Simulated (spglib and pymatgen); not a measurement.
SrRhF$_{6}$: trigonal, a = 7.2080 Å, b = 7.2080 Å, c = 6.9515 Å, α = 90.00°, β = 90.00°, γ = 120.00°.

Question: Compute d for (320) and (-1 1 0) and their interplanar angle.

Answer: d(320) = 1.432 Å, d(-1 1 0) = 6.242 Å, angle between normals 96.6°; both lie in the zone [001].

Question: Give the spacings of the planes (032) and (-1 3 0) and the angle between them.

Answer: d(032) = 1.785 Å, d(-1 3 0) = 2.359 Å, angle between normals 35.8°; both lie in the zone [-6 -2 3].

Question: Give the spacings of the planes (-2 2 1) and (-1 2 1) and the angle between them.

Answer: d(-2 2 1) = 2.847 Å, d(-1 2 1) = 3.200 Å, angle between normals 27.1°; both lie in the zone [0 1 -2].

The structure is the DFT-relaxed one (GGA, GGA+U or r2SCAN) of Materials Project entry mp-9926. By spglib and pymatgen, symprec 0.01 Å.
